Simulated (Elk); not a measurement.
**Elk run on RbCl (I4mm, 2 atoms in the cell): self-consistent single point**

Computed with PBE, all-electron FP-LAPW, Elk's shipped species files, LAPW+lo basis in Elk.

Input:

```
tasks
  0

xctype
  20

rgkmax
  7.5

gmaxvr
  16.0

nxoapwlo
  1

stype
  3

swidth
  0.000367493

scale
  1.889726125

avec
    0.0000000000    3.2735500000    3.2735500000
    3.2735500000    0.0000000000    3.2735500000
    3.2735500000    3.2735500000    0.0000000000

sppath
  'species/'

atoms
  2   : nspecies
  'Rb.in'   : spfname
  1   : natoms; atposl, bfcmt below
  0.0076370000  0.0076370000  -0.0076370000    0.0 0.0 0.0
  'Cl.in'   : spfname
  1   : natoms; atposl, bfcmt below
  0.5000000000  0.5000000000  0.5000000000    0.0 0.0 0.0

ngridk
  3 3 3
```

The program printed (abridged):

```
│ Elk code version 10.2.4 │

All units are atomic (Hartree, Bohr, etc.)

│ Ground-state run starting from atomic densities │

Lattice vectors :
   0.000000000       6.186112956       6.186112956
   6.186112956       0.000000000       6.186112956
   6.186112956       6.186112956       0.000000000

Unit cell volume      :    473.4602609
Brillouin zone volume :   0.5239092568

Muffin-tin inner radius fraction :   0.1000000000E-01

Nuclei treated as point charges

Species :    1 (Rb)
 parameters loaded from : Rb.in
 name : rubidium
 nuclear charge    :   -37.00000000
 electronic charge :    37.00000000
 atomic mass :    155798.2684
 muffin-tin radius :    2.600000000
 number of radial points in muffin-tin :    597
 atomic positions (lattice), magnetic fields (Cartesian) :
   1 :   0.00000000  0.00000000  0.00000000    0.00000000  0.00000000  0.00000000

Species :    2 (Cl)
 parameters loaded from : Cl.in
 name : chlorine
 nuclear charge    :   -17.00000000
 electronic charge :    17.00000000
 atomic mass :    64626.86545
 muffin-tin radius :    2.200000000
 number of radial points in muffin-tin :    397
 atomic positions (lattice), magnetic fields (Cartesian) :
   1 :   0.49236300  0.49236300  0.50763700    0.00000000  0.00000000  0.00000000

Total number of atoms per unit cell :    2

Spin treatment :
 spin-unpolarised

Number of Bravais lattice symmetries :   48
Number of crystal symmetries         :    8
Crystal has no inversion symmetry
Complex Hermitian eigensolver will be used

k-point grid :      3     3     3
k-point offset :    0.000000000       0.000000000       0.000000000
k-point set is reduced with full crystal symmetry group
Total number of k-points :        9

Muffin-tin radius times maximum |G+k| :    7.500000000
 using average radius
Maximum |G+k| for APW functions       :    3.125000000
Maximum (1/2)|G+k|²                   :    4.882812500
Maximum |G| for potential and density :    16.00000000
 potential will be trimmed for |G| > 2 gkmax
Constant for pseudocharge density :   10
Radial integration step length :    4

G-vector grid sizes :     45    45    45
Number of G-vectors :    32743

Maximum angular momentum used for
 APW functions                      :    8
 outer part of muffin-tin           :    6
 inner part of muffin-tin           :    1

Total nuclear charge    :   -54.00000000
Total core charge       :    38.00000000
Total valence charge    :    16.00000000
Total excess charge     :    0.000000000
Total electronic charge :    54.00000000

Effective Wigner radius, rₛ :    1.279186070

Number of empty states         :    8
Total number of valence states :   16
Total number of core states    :   38

Total number of local-orbitals :   13

Exchange-correlation functional :     20     0     0
 Perdew-Burke-Ernzerhof, Phys. Rev. Lett. 77, 3865 (1996)
 gradient requirement :    1
 generalised gradient approximation (GGA)

Smearing type :    3
 Fermi-Dirac
Smearing width :   0.3674930000E-03
Effective electronic temperature (K) :    116.0451112

Mixing type :    3
 Broyden mixing, J. Phys. A: Math. Gen. 17, L317 (1984)

Kohn-Sham potential initialised from atomic data

│ Self-consistent loop started │
│ Loop number : 1 │
 total energy                :     -3449.03272150
│ Loop number : 2 │
 total energy                :     -3448.97918395
RMS change in Kohn-Sham potential (target) :   0.3287856181     (  0.1000000000E-05)
Absolute change in total energy (target)   :   0.5353755234E-01 (  0.1000000000E-03)
│ Loop number : 3 │
 total energy                :     -3448.30766284
RMS change in Kohn-Sham potential (target) :   0.2896723847     (  0.1000000000E-05)
Absolute change in total energy (target)   :   0.6849054970     (  0.1000000000E-03)
│ Loop number : 4 │
 total energy                :     -3445.93011840
RMS change in Kohn-Sham potential (target) :   0.1535293602     (  0.1000000000E-05)
Absolute change in total energy (target)   :    2.548770814     (  0.1000000000E-03)
│ Loop number : 5 │
 total energy                :     -3444.16886283
RMS change in Kohn-Sham potential (target) :   0.5315617761E-01 (  0.1000000000E-05)
Absolute change in total energy (target)   :    2.398448272     (  0.1000000000E-03)
│ Loop number : 6 │
 total energy                :     -3443.48327308
RMS change in Kohn-Sham potential (target) :   0.1379479141E-01 (  0.1000000000E-05)
Absolute change in total energy (target)   :    1.285201815     (  0.1000000000E-03)
│ Loop number : 7 │
 total energy                :     -3443.24598907
RMS change in Kohn-Sham potential (target) :   0.5034151464E-03 (  0.1000000000E-05)
Absolute change in total energy (target)   :   0.5585844645     (  0.1000000000E-03)
│ Loop number : 8 │
 total energy                :     -3443.24267496
RMS change in Kohn-Sham potential (target) :   0.3453809613E-03 (  0.1000000000E-05)
Absolute change in total energy (target)   :   0.1429602287     (  0.1000000000E-03)
│ Loop number : 9 │
 total energy                :     -3443.23499857
RMS change in Kohn-Sham potential (target) :   0.9664859662E-04 (  0.1000000000E-05)
Absolute change in total energy (target)   :   0.4341644910E-01 (  0.1000000000E-03)
│ Loop number : 10 │
 total energy                :     -3443.23568456
RMS change in Kohn-Sham potential (target) :   0.3905647881E-04 (  0.1000000000E-05)
Absolute change in total energy (target)   :   0.1016811639E-01 (  0.1000000000E-03)
│ Loop number : 11 │
 total energy                :     -3443.23588591
RMS change in Kohn-Sham potential (target) :   0.5495801753E-05 (  0.1000000000E-05)
Absolute change in total energy (target)   :   0.2340679541E-02 (  0.1000000000E-03)
│ Loop number : 12 │
 total energy                :     -3443.23594740
RMS change in Kohn-Sham potential (target) :   0.1137497532E-05 (  0.1000000000E-05)
Absolute change in total energy (target)   :   0.5236876705E-03 (  0.1000000000E-03)
│ Loop number : 13 │
 total energy                :     -3443.23594593
RMS change in Kohn-Sham potential (target) :   0.5302769637E-06 (  0.1000000000E-05)
Absolute change in total energy (target)   :   0.1323913220E-03 (  0.1000000000E-03)
│ Loop number : 14 │
 total energy                :     -3443.23592269
RMS change in Kohn-Sham potential (target) :   0.1367258149E-06 (  0.1000000000E-05)
Absolute change in total energy (target)   :   0.5633710680E-04 (  0.1000000000E-03)
Convergence targets achieved

│ Loop number : 15 │

Energies :
 Fermi                       :    -0.229738120661E-02
 sum of eigenvalues          :     -2010.64936063
 electron kinetic            :      3530.02771835
 core electron kinetic       :      3473.05787940
 Coulomb                     :     -6844.02523289
 Coulomb potential           :     -5372.77145539
 nuclear-nuclear             :     -319.665281671
 electron-nuclear            :     -7675.94844705
 Hartree                     :      1151.58849583
 Madelung                    :     -4157.63950519
 xc potential                :     -167.905623587
 exchange                    :     -126.777337587
 correlation                 :     -2.46106432625
 electron entropic           :    -0.827802510932E-12
 total energy                :     -3443.23591645

Density of states at Fermi energy :   0.2720815272E-06
 (states/Hartree/unit cell)

Estimated indirect band gap :   0.1843934842
 from k-point      1 to k-point      1
Estimated direct band gap   :   0.1843934842
 at k-point      1

Charges :
 core                        :    38.00000000
 valence                     :    16.00000000
 interstitial                :    2.918166439
 muffin-tins (core leakage)
  species :    1 (Rb)
   atom    1                 :    35.40935285     (  0.9327018075E-04)
  species :    2 (Cl)
   atom    1                 :    15.67248071     (  0.1537821513E-04)
 total in muffin-tins        :    51.08183356
 total calculated charge     :    54.00139072
 total charge                :    54.00000000
 error                       :   0.1390718754E-02

│ Self-consistent loop stopped │
```

The run converged in 15 iterations. The count includes the last loop, which Elk runs after its targets are met.

The starting cell has typed, rounded lattice constants, without a prior relaxation at this level. Its lattice was rescaled by up to half a per cent. One atom was moved a little off its site on purpose. Values depend on the basis (sphere radii, cutoffs, local orbitals), which need not be converged.
